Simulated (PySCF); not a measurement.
Precursor series Mo Cl-CH3. Isolated molecules, 0 K electronic values unless said otherwise. One relaxed conformer stands for each flexible species; it need not be the lowest.

The charge on the central atom (Mulliken) from two functionals at the same geometries (PBE-D3(BJ)/def2-SVP), both in PySCF: PBE-D3(BJ)/def2-TZVP and B3LYP-D3(BJ)/def2-TZVP. B3LYP has the VWN-RPA correlation part, as in Gaussian. 

| species | PBE-D3(BJ)/def2-TZVP (e) | B3LYP-D3(BJ)/def2-TZVP (e) |
|---|---|---|
| 1 of 6 Cl replaced by CH3 ([Mo(Cl)5(CH3)]) | 0.64 | 0.86 |
| 4 of 6 Cl replaced by CH3 ([Mo(Cl)2(CH3)4]) | 0.67 | 0.85 |
| 5 of 6 Cl replaced by CH3 ([Mo(Cl)(CH3)5]) | 0.77 | 0.93 |
| 6 of 6 Cl replaced by CH3 ([Mo(CH3)6]) | 0.88 | 1.04 |

Over these rows, drawn at random from the members with no instability flagged (it was tested for open shells, ions and some series alone), PBE minus B3LYP-D3(BJ): mean -0.18 e, from -0.21 e to -0.16 e.
